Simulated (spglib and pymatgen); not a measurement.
Total pair distribution g(r) of the ideal crystal, all pairs weighted alike, broadened by a Gaussian of σ = 0.08 Å:

| r (Å) | g(r) |
|---|---|
| 2.2 | 0.00 |
| 2.3 | 0.01 |
| 2.4 | 0.28 |
| 2.5 | 1.44 |
| 2.6 | 1.87 |
| 2.7 | 2.91 |
| 2.8 | 4.56 |
| 2.9 | 1.70 |
| 3.0 | 0.13 |
| 3.1 | 0.00 |
| 3.2 | 0.00 |
| 3.3 | 0.00 |
| 3.4 | 0.00 |
| 3.5 | 0.00 |
| 3.6 | 0.01 |
| 3.7 | 0.15 |
| 3.8 | 0.93 |
| 3.9 | 2.12 |
| 4.0 | 3.56 |
| 4.1 | 2.73 |
| 4.2 | 1.27 |
| 4.3 | 0.33 |
| 4.4 | 0.02 |
| 4.5 | 0.06 |
| 4.6 | 0.95 |
| 4.7 | 3.18 |
| 4.8 | 2.83 |
| 4.9 | 1.99 |
| 5.0 | 1.51 |
| 5.1 | 0.34 |
| 5.2 | 0.02 |
| 5.3 | 0.00 |
| 5.4 | 0.04 |
| 5.5 | 0.34 |
| 5.6 | 0.58 |
| 5.7 | 0.42 |
| 5.8 | 0.55 |
| 5.9 | 0.27 |
| 6.0 | 0.24 |

Question: To which candidate does the pair distribution belong?
A. PrLuSe3, Cmcm (No. 63), a = 4.0330 Å, b = 13.0968 Å, c = 9.9482 Å, α = β = γ = 90.00°
B. K2MnSe2, Ibam (No. 72), a = 7.0759 Å, b = 13.2387 Å, c = 6.5226 Å, α = β = γ = 90.00°
C. Mn(GaSe2)2, I-42m (No. 121), a = b = 5.4674 Å, c = 11.6669 Å, α = β = γ = 90.00°
D. Lu2MnSe4, Fd-3m, origin choice 1 (No. 227), a = b = c = 11.3839 Å, α = β = γ = 90.00°

Answer: D, Lu2MnSe4, Fd-3m, origin choice 1 (No. 227), a = b = c = 11.3839 Å, α = β = γ = 90.00°

Other candidates: Mn(GaSe2)2, DFT-relaxed, Materials Project mp-1078002; K2MnSe2, DFT-relaxed, Materials Project mp-8716; PrLuSe3, DFT-relaxed, Materials Project mp-13326.

The structure is the DFT-relaxed one (GGA, GGA+U or r2SCAN) of Materials Project entry mp-1103893. Analysis: spglib and pymatgen, 0.01 Å.
